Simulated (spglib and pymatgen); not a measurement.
H₄NF: one structure

```yaml
crystal:
  lattice:
    - [4.40767, 0.00000, 0.00000]
    - [-2.20383, 3.81715, 0.00000]
    - [0.00000, 0.00000, 7.13632]
  atoms:
    - { symbol: H, position: [0.53787, 0.07575, 0.92307] }
    - { symbol: H, position: [0.46213, 0.53787, 0.42307] }
    - { symbol: H, position: [0.92425, 0.46213, 0.92307] }
    - { symbol: H, position: [0.46213, 0.92425, 0.42307] }
    - { symbol: H, position: [0.53787, 0.46213, 0.92307] }
    - { symbol: H, position: [0.07575, 0.53787, 0.42307] }
    - { symbol: H, position: [0.33333, 0.66667, 0.22863] }
    - { symbol: H, position: [0.66667, 0.33333, 0.72863] }
    - { symbol: N, position: [0.33333, 0.66667, 0.37471] }
    - { symbol: N, position: [0.66667, 0.33333, 0.87471] }
    - { symbol: F, position: [0.33333, 0.66667, 0.99764] }
    - { symbol: F, position: [0.66667, 0.33333, 0.49764] }
```

Q: Give the reciprocal lattice vectors (with 2π) and the volume of the Brillouin zone.

A: rows in 1/Å:
```
1.4255  0.8230  0.0000
0.0000  1.6460  0.0000
0.0000  0.0000  0.8805
```

Zone volume 2.066 Å⁻³.

Q: Reduce the Γ-centred 11×11×6 Monkhorst–Pack mesh by symmetry and time reversal: how many points are left?

A: 64 of 726.

Coordinates from mp-23794 of the Materials Project (computed, not measured). (spglib and pymatgen; tolerance 0.01 Å.)
